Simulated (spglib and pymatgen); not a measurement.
```cif
data_Al2Cr2F10
_chemical_formula_sum 'Al2 Cr2 F10'
_space_group_name_H-M_alt 'Immm'
_space_group_IT_number 71
_space_group_name_Hall '-I 2 2'
_cell_length_a 3.60039
_cell_length_b 6.19341
_cell_length_c 7.46028
_cell_angle_alpha 90.000
_cell_angle_beta 90.000
_cell_angle_gamma 90.000
loop_
_atom_site_label
_atom_site_type_symbol
_atom_site_symmetry_multiplicity
_atom_site_Wyckoff_symbol
_atom_site_fract_x
_atom_site_fract_y
_atom_site_fract_z
_atom_site_occupancy
Al1 Al 2 c 0.00000 0.00000 0.50000 1
Cr1 Cr 2 a 0.00000 0.00000 0.00000 1
F1 F 4 h 0.50000 0.20820 0.00000 1
F2 F 4 i 0.00000 0.00000 0.26060 1
F3 F 2 d 0.00000 0.50000 0.00000 1
```

**Question.** Which lines does a powder of this crystal give with Cu Kα radiation (λ = 1.54184 Å)?

**Answer.** Simulated powder pattern, Cu Kα, λ = 1.54184 Å (kinematic, ideal powder, no thermal factors, no anomalous dispersion; the 30 strongest lines at most, above 1 %, up to 2θ = 90°):

```json
[
 {"2θ (°)": "18.62", "d (Å)": "4.765", "I/Imax (%)": "6.6", "hkl": "(011)"},
 {"2θ (°)": "23.85", "d (Å)": "3.730", "I/Imax (%)": "100", "hkl": "(002)"},
 {"2θ (°)": "28.68", "d (Å)": "3.113", "I/Imax (%)": "98", "hkl": "(110)"},
 {"2θ (°)": "28.83", "d (Å)": "3.097", "I/Imax (%)": "67", "hkl": "(020)"},
 {"2θ (°)": "37.76", "d (Å)": "2.383", "I/Imax (%)": "4.2", "hkl": "(022)"},
 {"2θ (°)": "39.03", "d (Å)": "2.308", "I/Imax (%)": "3.1", "hkl": "(013)"},
 {"2θ (°)": "40.27", "d (Å)": "2.239", "I/Imax (%)": "53", "hkl": "(121)"},
 {"2θ (°)": "48.83", "d (Å)": "1.865", "I/Imax (%)": "37", "hkl": "(004)"},
 {"2θ (°)": "50.71", "d (Å)": "1.800", "I/Imax (%)": "33", "hkl": "(200)"},
 {"2θ (°)": "50.99", "d (Å)": "1.791", "I/Imax (%)": "34", "hkl": "(130)"},
 {"2θ (°)": "53.69", "d (Å)": "1.707", "I/Imax (%)": "24", "hkl": "(123)"},
 {"2θ (°)": "56.78", "d (Å)": "1.621", "I/Imax (%)": "15", "hkl": "(202)"},
 {"2θ (°)": "57.04", "d (Å)": "1.614", "I/Imax (%)": "8.4", "hkl": "(132)"},
 {"2θ (°)": "57.61", "d (Å)": "1.600", "I/Imax (%)": "22", "hkl": "(114)"},
 {"2θ (°)": "57.70", "d (Å)": "1.598", "I/Imax (%)": "15", "hkl": "(024)"},
 {"2θ (°)": "59.39", "d (Å)": "1.556", "I/Imax (%)": "14", "hkl": "(220)"},
 {"2θ (°)": "59.72", "d (Å)": "1.548", "I/Imax (%)": "15", "hkl": "(040)"},
 {"2θ (°)": "64.92", "d (Å)": "1.436", "I/Imax (%)": "2.4", "hkl": "(222)"},
 {"2θ (°)": "65.24", "d (Å)": "1.430", "I/Imax (%)": "6.3", "hkl": "(042)"},
 {"2θ (°)": "73.05", "d (Å)": "1.295", "I/Imax (%)": "17", "hkl": "(204)"},
 {"2θ (°)": "73.28", "d (Å)": "1.292", "I/Imax (%)": "19", "hkl": "(134)"},
 {"2θ (°)": "75.50", "d (Å)": "1.259", "I/Imax (%)": "3.9", "hkl": "(125)"},
 {"2θ (°)": "76.64", "d (Å)": "1.243", "I/Imax (%)": "2.8", "hkl": "(006)"},
 {"2θ (°)": "80.35", "d (Å)": "1.195", "I/Imax (%)": "9.9", "hkl": "(224)"},
 {"2θ (°)": "80.65", "d (Å)": "1.191", "I/Imax (%)": "10", "hkl": "(044)"},
 {"2θ (°)": "81.74", "d (Å)": "1.178", "I/Imax (%)": "3.7", "hkl": "(310)"},
 {"2θ (°)": "82.10", "d (Å)": "1.174", "I/Imax (%)": "9.7", "hkl": "(240)"},
 {"2θ (°)": "82.32", "d (Å)": "1.171", "I/Imax (%)": "2.1", "hkl": "(150)"},
 {"2θ (°)": "87.02", "d (Å)": "1.120", "I/Imax (%)": "5.4", "hkl": "(242)"},
 {"2θ (°)": "88.31", "d (Å)": "1.107", "I/Imax (%)": "3.1", "hkl": "(321)"}
]
```

Structure: Materials Project mp-1262600, relaxed with DFT. Worked out with spglib and pymatgen to 0.01 Å.
